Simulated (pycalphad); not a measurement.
Computed with pycalphad from the COST 507 light-alloy database (1999), at 1 atm. The data set is of 1999 and partly superseded. Amounts are mole fractions of atoms.

Question: Give the equilibrium state of Mg-1.38Zn-1.54Cu (at.%) at 775 K.

Answer: HCP_A3, fraction 0.849, with 0.45 Zn, 0.03 Cu at.%; LIQUID, fraction 0.151, with 6.6 Zn, 10.0 Cu at.%.

Question: Give the equilibrium state of Mg-1.38Zn-1.54Cu (at.%) at 450 K.

Answer: HCP_A3, fraction 0.952, with 0.09 Zn, <0.01 Cu at.%; LAVES_C15, fraction 0.037, with 35.2 Zn, 31.5 Cu at.%; CUMG2, fraction 0.012, with no Zn, 33.3 Cu at.%.

Database names, with the compositions (at.%) that they take in these runs: LAVES_C15: Zn 32-36 Mg 33 Cu 30-34; CUMG2: Mg 67 Cu 33. HCP_A3 is hcp. An entry "none" or "no" means that the model of the phase leaves that element out.
